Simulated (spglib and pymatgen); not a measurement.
Simulated powder pattern, Fe Kα, λ = 1.93735 Å (kinematic, ideal powder, no thermal factors, no anomalous dispersion; the 14 strongest lines at most, above 1 %, up to 2θ = 90°):

```json
[
 {"2θ (°)": "35.90", "I/Imax (%)": "100"},
 {"2θ (°)": "36.25", "I/Imax (%)": "59"},
 {"2θ (°)": "37.20", "I/Imax (%)": "46"},
 {"2θ (°)": "38.82", "I/Imax (%)": "12"},
 {"2θ (°)": "40.73", "I/Imax (%)": "13"},
 {"2θ (°)": "42.89", "I/Imax (%)": "13"},
 {"2θ (°)": "59.98", "I/Imax (%)": "35"},
 {"2θ (°)": "61.15", "I/Imax (%)": "68"},
 {"2θ (°)": "63.38", "I/Imax (%)": "22"},
 {"2θ (°)": "66.92", "I/Imax (%)": "8.2"},
 {"2θ (°)": "70.61", "I/Imax (%)": "11"},
 {"2θ (°)": "72.99", "I/Imax (%)": "13"},
 {"2θ (°)": "73.21", "I/Imax (%)": "46"},
 {"2θ (°)": "74.45", "I/Imax (%)": "9.6"}
]
```

### Question
To which candidate does the pattern belong?
(A) Sb2S3, Pnma (No. 62), a = 11.8001 Å, b = 3.8447 Å, c = 11.3671 Å, α = β = γ = 90.00°
(B) ZnS, P3m1 (No. 156), a = b = 3.8085 Å, c = 31.1364 Å, α = β = 90.00°, γ = 120.00°
(C) Bi2S3, Pnma (No. 62), a = 11.5936 Å, b = 3.9978 Å, c = 11.1606 Å, α = β = γ = 90.00°

### Answer
B, ZnS, P3m1 (No. 156), a = b = 3.8085 Å, c = 31.1364 Å, α = β = 90.00°, γ = 120.00°

Other candidates: Bi2S3, DFT-relaxed, Materials Project mp-22856; Sb2S3, DFT-relaxed, Materials Project mp-2809.

The structure is the DFT-relaxed one (GGA, GGA+U or r2SCAN) of Materials Project entry mp-557308. (spglib and pymatgen; tolerance 0.01 Å.)
